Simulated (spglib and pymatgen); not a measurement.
Input:

```yaml
crystal:
  lattice:
    - [3.29197, -3.18732, 0.00000]
    - [3.29197, 3.18732, 0.00000]
    - [-1.89121, 0.00000, 5.71203]
  atoms:
    - { symbol: K, position: [0.84726, 0.84726, 0.61191] }
    - { symbol: H, position: [0.20698, 0.82968, 0.18892] }
    - { symbol: H, position: [0.82968, 0.20698, 0.18892] }
    - { symbol: P, position: [0.34486, 0.34486, 0.11121] }
    - { symbol: S, position: [0.38481, 0.38481, 0.79799] }
    - { symbol: O, position: [0.10708, 0.10708, 0.10396] }
    - { symbol: O, position: [0.26232, 0.65118, 0.26954] }
    - { symbol: O, position: [0.65118, 0.26232, 0.26954] }
```

### Question
What is the symmetry of this crystal? Give space group, standard cell and sites.

### Answer
Monoclinic, point group m, Pearson symbol mS16; the primitive cell holds 8 atoms. Sites, in one of the equivalent choices of origin:

Space group Cm (No. 8); a = 6.5839 Å, b = 6.3746 Å, c = 6.0170 Å, α = 90.00°, β = 108.32°, γ = 90.00°

| atom | site | symmetry | x | y | z |
|---|---|---|---|---|---|
| K | 2a | m | 0.3473 | 0.5000 | 0.6119 |
| H | 4b | 1 | 0.0183 | 0.1886 | 0.1889 |
| P | 2a | m | 0.3449 | 0.0000 | 0.1112 |
| S | 2a | m | 0.3848 | 0.0000 | 0.7980 |
| O | 2a | m | 0.1071 | 0.0000 | 0.1040 |
| O | 4b | 1 | 0.4567 | 0.1944 | 0.2695 |

Structure: Materials Project mp-643033, relaxed with DFT. By spglib and pymatgen, symprec 0.01 Å.
